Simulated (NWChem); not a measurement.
System: CH₅FOSi₂; SMILES F[Si@H]1C[SiH2]O1

```xyz
10

F     -0.0915    -2.0810    -0.6257
Si     0.0206    -0.8774     0.4385
C      1.3510     0.3992     0.0172
Si    -0.1582     1.5375    -0.2278
O     -1.1943     0.2570     0.2105
H     -0.0153    -1.4990     1.7818
H      2.0229     0.6735     0.8365
H      1.9422     0.1802    -0.8770
H     -0.4066     2.0125    -1.6130
H     -0.2658     2.6784     0.7173
```
Atoms are numbered in this order, from 1.

Program: NWChem. Pople sets run with spherical d functions. The geometry was optimised at B3LYP/6-31G* (spherical d). Level: B3LYP/6-31G* with SMD (1 M gas to 1 M solution), gas-phase geometry. Reactions with the solvent are ignored.

```json
[
 {"solvent": "water", "dielectric constant": "78.4", "solvation free energy (kcal/mol)": "-1.2", "cavity-dispersion-structure term (kcal/mol)": "3.3", "dipole in solution (D)": "3.17"},
 {"solvent": "toluene", "dielectric constant": "2.37", "solvation free energy (kcal/mol)": "-2.4", "cavity-dispersion-structure term (kcal/mol)": "-0.7", "dipole in solution (D)": "2.73"},
 {"solvent": "1,4-dioxane", "dielectric constant": "2.21", "solvation free energy (kcal/mol)": "-1.5", "cavity-dispersion-structure term (kcal/mol)": "0.1", "dipole in solution (D)": "2.71"},
 {"solvent": "cyclohexane", "dielectric constant": "2.02", "solvation free energy (kcal/mol)": "-1.8", "cavity-dispersion-structure term (kcal/mol)": "-0.3", "dipole in solution (D)": "2.68"}
]
```
